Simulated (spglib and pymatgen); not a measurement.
```cif
data_Cu2Pb2Tb2
_chemical_formula_sum 'Tb2 Cu2 Pb2'
_space_group_name_H-M_alt 'P63mc'
_space_group_IT_number 186
_space_group_name_Hall 'P 6c -2c'
_cell_length_a 4.58012
_cell_length_b 4.58012
_cell_length_c 7.40532
_cell_angle_alpha 90.000
_cell_angle_beta 90.000
_cell_angle_gamma 120.000
loop_
_atom_site_label
_atom_site_type_symbol
_atom_site_symmetry_multiplicity
_atom_site_Wyckoff_symbol
_atom_site_fract_x
_atom_site_fract_y
_atom_site_fract_z
_atom_site_occupancy
Tb1 Tb 2 a 0.00000 0.00000 0.49585 1
Cu1 Cu 2 b 0.66667 0.33333 0.32422 1
Pb1 Pb 2 b 0.33333 0.66667 0.22583 1
```

Problem. Describe the stacking of atomic layers parallel to (110) and the surface mesh of an ideal cut.

Solution. Surface mesh 7.405 Å × 7.933 Å, angle 90.0°, area 58.75 Å². The stacking repeats (up to a lateral shift) every 2.290 Å. Layers (atoms within 0.1 Å grouped), per mesh:

```csv
layer,height (Å),atoms,gap to next (Å)
1,0.00,Pb2 Cu2 Tb2,2.29
```

The structure is the DFT-relaxed one (GGA, GGA+U or r2SCAN) of Materials Project entry mp-20290. (spglib and pymatgen; tolerance 0.01 Å.)
